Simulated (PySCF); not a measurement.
Gas-phase reaction: SnO + H2O2 → Sn(OH)2 + O

Method: PySCF energies plus ideal-gas RRHO corrections (1 bar). S°(298 K) at PBE0/def2-TZVP differs from the NASA 1993 table for H2O2 (-8 J/mol/K); whether the harmonic model or the table's entry is off was not settled. † marks an energy on the PBE0/def2-TZVP geometry and frequencies; other levels use their own. MP2 and CCSD(T) freeze the core. Open shells (unrestricted): O (multiplicity 3, electronic degeneracy 9); the rest are closed-shell singlets. Spin-orbit splitting is ignored; it lowers the true energy and changes the entropy of O. B3LYP is the form with VWN-RPA correlation. Sn: scalar-relativistic def2 core potential, no spin-orbit coupling. No R ln 2 is added for the mirror-image form of H2O2. Sn(OH)2: computed as isolated molecules; such fragments, hydroxides, amides, oligomers or adducts are transient or little studied in the gas. MP2 isn't extrapolated to the basis-set limit; its ΔH°(298 K) is -12.3 kJ in def2-SVP and -3.3 kJ in def2-TZVPP. CCSD(T) isn't extrapolated to the basis-set limit; its ΔH°(298 K) is -38.1 kJ in def2-SVP and -36.5 kJ in def2-TZVPP. The harmonic model lacks anharmonicity and excited electronic states, which grow with temperature; levels with a mode under 35 cm⁻¹ are left out. Internal rotation in H2O2, Sn(OH)2 is treated as a harmonic vibration of one conformer, which makes the entropy rough. Warning, large T1 diagnostic: SnO (CCSD(T)/def2-TZVPP†).

| level | ΔE electronic, kJ | ΔH°(298 K), kJ | ΔS°(298 K), J/K | ΔG°(1600 K), kJ |
|---|---|---|---|---|
| B3LYP/def2-TZVP† | -21 | -28 | -2 | -49 |
| BLYP/def2-TZVP† | 29 | 21 | -2 | 1 |
| CCSD(T)/def2-TZVPP† | -29 | -37 | -2 | -57 |
| MP2/def2-SVP† | -5 | -12 | -2 | -33 |
| PBE/def2-SVP | 45 | 39 | -3 | 22 |
| PBE0/def2-QZVP† | -33 | -41 | -2 | -61 |
| PBE0/def2-TZVP | -33 | -40 | -2 | -61 |
| ωB97M-V/def2-TZVP† | -36 | -44 | -2 | -64 |
ΔH° is lowest at ωB97M-V/def2-TZVP† and highest at PBE/def2-SVP. No reference value is set beside these.
